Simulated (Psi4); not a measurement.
C4H2F2 (SMILES C#CC=C(F)F), singlet, geometry from GFN2-xTB. Base run: CCSD(T)/cc-pVDZ (Psi4).

Input for Psi4:
```
memory 2 GB

molecule {
0 1
  C    -2.66240665   -0.42827874   -0.10709884
  C    -1.58263073    0.08968935   -0.18744566
  C    -0.32686062    0.71763961   -0.29007753
  C     0.80944049    0.11865625    0.03671414
  F     0.93749058   -1.11811800    0.49394841
  F     2.00404330    0.69173169   -0.05218599
  H    -3.60487619   -0.88267001   -0.03614608
  H    -0.29418367    1.73390804   -0.65226837
}

set basis cc-pvdz
set freeze_core true

energy('ccsd(t)')
print_variables()
```

Each row names what was changed in the base input (with any setting that the change needs).

```json
[
 {"change": "base", "ΔE vs base (kcal/mol)": "0.000", "MP2 correlation (Eh)": "-0.87171", "basis functions": "94", "core-seconds (rough)": "90"},
 {"change": "method = mp3", "ΔE vs base (kcal/mol)": "25.87", "MP2 correlation (Eh)": "-0.87168", "basis functions": "94", "core-seconds (rough)": "6"},
 {"change": "method = ccsd", "ΔE vs base (kcal/mol)": "…", "MP2 correlation (Eh)": "-0.87171", "basis functions": "94", "core-seconds (rough)": "70"},
 {"change": "method = dlpno-mp2", "ΔE vs base (kcal/mol)": "34.99", "MP2 correlation (Eh)": "-0.87154", "basis functions": "94", "core-seconds (rough)": "9"},
 {"change": "method = fno-ccsd(t)", "ΔE vs base (kcal/mol)": "0.000", "MP2 correlation (Eh)": "-0.87171", "basis functions": "94", "core-seconds (rough)": "100"},
 {"change": "method = qcisd(t)", "ΔE vs base (kcal/mol)": "…", "MP2 correlation (Eh)": "-0.87171", "basis functions": "94", "core-seconds (rough)": "100"},
 {"change": "method = mp2", "ΔE vs base (kcal/mol)": "34.91", "MP2 correlation (Eh)": "-0.87168", "basis functions": "94", "core-seconds (rough)": "4"},
 {"change": "method = mp4", "ΔE vs base (kcal/mol)": "-2.37", "MP2 correlation (Eh)": "-0.87171", "basis functions": "94", "core-seconds (rough)": "80"}
]
```

Task: Some entries are withheld; supply them.

Result: 
- method = ccsd, ΔE vs base (kcal/mol): 18.67
- method = qcisd(t), ΔE vs base (kcal/mol): -0.69
